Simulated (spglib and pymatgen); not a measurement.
```cif
data_Ca4Ga8O16
_chemical_formula_sum 'Ca4 Ga8 O16'
_space_group_name_H-M_alt 'Pnma'
_space_group_IT_number 62
_space_group_name_Hall '-P 2ac 2n'
_cell_length_a 9.23936
_cell_length_b 3.03083
_cell_length_c 10.69769
_cell_angle_alpha 90.000
_cell_angle_beta 90.000
_cell_angle_gamma 90.000
loop_
_space_group_symop_operation_xyz
  'x, y, z'
  '-x, -y, -z'
  '-x+1/2, -y, z+1/2'
  'x+1/2, y, -z+1/2'
  'x+1/2, -y+1/2, -z+1/2'
  '-x+1/2, y+1/2, z+1/2'
  '-x, y+1/2, -z'
  'x, -y+1/2, z'
loop_
_atom_site_label
_atom_site_type_symbol
_atom_site_symmetry_multiplicity
_atom_site_Wyckoff_symbol
_atom_site_fract_x
_atom_site_fract_y
_atom_site_fract_z
_atom_site_occupancy
Ca1 Ca 4 c 0.24277 0.25000 0.65418 1
Ga1 Ga 4 c 0.06474 0.25000 0.88851 1
Ga2 Ga 4 c 0.08190 0.25000 0.39563 1
O1 O 4 c 0.08226 0.25000 0.07207 1
O2 O 4 c 0.02751 0.75000 0.28356 1
O3 O 4 c 0.38223 0.25000 0.02277 1
O4 O 4 c 0.29590 0.25000 0.33813 1
```

Q: Treat the ions as point charges Ca +2, Ga +3, O -2: what are the Madelung potentials and the lattice sum per formula unit?

A: Ewald energy -219.43 eV per Ca(GaO2)2 (-21172 kJ/mol). Potentials: Ca (4c) -21.33 V, Ga (4c at 0.065, 0.250, 0.889) -34.22 V, Ga (4c at 0.082, 0.250, 0.396) -34.56 V, O (4c at 0.082, 0.250, 0.072) 23.87 V, O (4c at 0.028, 0.750, 0.284) 23.64 V, O (4c at 0.382, 0.250, 0.023) 23.83 V, O (4c at 0.296, 0.250, 0.338) 23.58 V (zero of potential: the cell average). This is the point-charge term alone, without repulsion, polarisation or covalency.

The structure is the DFT-relaxed one (GGA, GGA+U or r2SCAN) of Materials Project entry mp-4959. Analysis: spglib and pymatgen, 0.01 Å.
